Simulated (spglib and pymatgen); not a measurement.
Space group Pnma (No. 62); a = 8.4180 Å, b = 6.2759 Å, c = 11.1039 Å, α = 90.00°, β = 90.00°, γ = 90.00°

```json
[
 {"atom": "Cs", "site": "4c", "symmetry": ".m.", "x": "0.1657", "y": "0.2500", "z": "0.0910"},
 {"atom": "Cs", "site": "4c", "symmetry": ".m.", "x": "0.0145", "y": "0.7500", "z": "0.3057"},
 {"atom": "Fe", "site": "4c", "symmetry": ".m.", "x": "0.2368", "y": "0.2500", "z": "0.4189"},
 {"atom": "O", "site": "4c", "symmetry": ".m.", "x": "0.0420", "y": "0.2500", "z": "0.4116"},
 {"atom": "O", "site": "4c", "symmetry": ".m.", "x": "0.2029", "y": "0.7500", "z": "0.0603"},
 {"atom": "O", "site": "8d", "symmetry": "1", "x": "0.3073", "y": "0.0355", "z": "0.3521"}
]
```

Q: Describe the stacking of atomic layers parallel to (011) and the surface mesh of an ideal cut.

A: Surface mesh 8.418 Å × 12.755 Å, angle 90.0°, area 107.37 Å². The stacking repeats (up to a lateral shift) every 5.464 Å. Layers (atoms within 0.1 Å grouped), per mesh:

| layer | height (Å) | atoms | gap to next (Å) |
|---|---|---|---|
| 1 | 0.00 | O2 | 0.28 |
| 2 | 0.28 | Cs2 O2 Fe2 | 0.82 |
| 3 | 1.10 | O4 | 0.71 |
| 4 | 1.81 | Cs2 | 0.61 |
| 5 | 2.42 | Cs2 | 0.71 |
| 6 | 3.14 | O4 | 0.82 |
| 7 | 3.96 | Fe2 O2 Cs2 | 0.28 |
| 8 | 4.24 | O2 | 1.23 |

The structure is the DFT-relaxed one (GGA, GGA+U or r2SCAN) of Materials Project entry mp-17443. (spglib and pymatgen; tolerance 0.01 Å.)
